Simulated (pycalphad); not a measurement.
An equivalent pycalphad script:

```python
from pycalphad import Database, equilibrium, calculate, variables as v
import numpy as np
db = Database('COST507.tdb')
comps = ['CE', 'AL', 'VA']
phases = ['AL11_CEND3H', 'AL11_CEND3L', 'AL2_CEND', 'AL3_CEND', 'AL_CEND', 'AL_CEND3H', 'AL_CEND3L', 'BCC_A2', 'FCC_A1', 'LIQUID']
eq = equilibrium(db, comps, phases, {v.X('AL'): 0.922, v.T: np.arange(1750, 499, -40), v.P: 101325, v.N: 1}, output=['HM', 'SM'])
```

Computed with pycalphad from the COST 507 light-alloy database (1999), at 1 atm. The database dates from 1999; later assessments differ in places, in temperatures and in the compounds included. Phase fractions are per mole of atoms.

Results at three of the temperatures:

```
T = 1590.00 K, P = 101325 Pa, N = 1 mol of atoms
G = -105845 J/mol, H = 37145 J/mol, S = 89.93 J/(mol K)  (SER reference)
chemical potentials (J/mol): Ce -260476, Al -92764
phase             fraction      x(Ce)      x(Al)
LIQUID              1.0000     0.0780     0.9220
```

```
T = 1550.00 K, P = 101325 Pa, N = 1 mol of atoms
G = -102265 J/mol, H = 35805 J/mol, S = 89.08 J/(mol K)  (SER reference)
chemical potentials (J/mol): Ce -256314, Al -89233
phase             fraction      x(Ce)      x(Al)
LIQUID              1.0000     0.0780     0.9220
```

```
T = 910.00 K, P = 101325 Pa, N = 1 mol of atoms
G = -51166 J/mol, H = 10623 J/mol, S = 67.90 J/(mol K)  (SER reference)
chemical potentials (J/mol): Ce -223025, Al -36627
phase             fraction      x(Ce)      x(Al)
LIQUID              0.7465     0.0317     0.9683
AL11_CEND3L         0.2535     0.2143     0.7857
```

Changes of the phase set, refined by bisection:

| T (°C) | phases above | phases below |
|---|---|---|
| 968.9 | LIQUID | AL11_CEND3L + LIQUID |
| 623.8 | AL11_CEND3L + LIQUID | AL11_CEND3L + FCC_A1 |

Database names, with the compositions (at.%) that they take in these runs: AL11_CEND3L: Al 79 Ce 21. FCC_A1 is fcc.
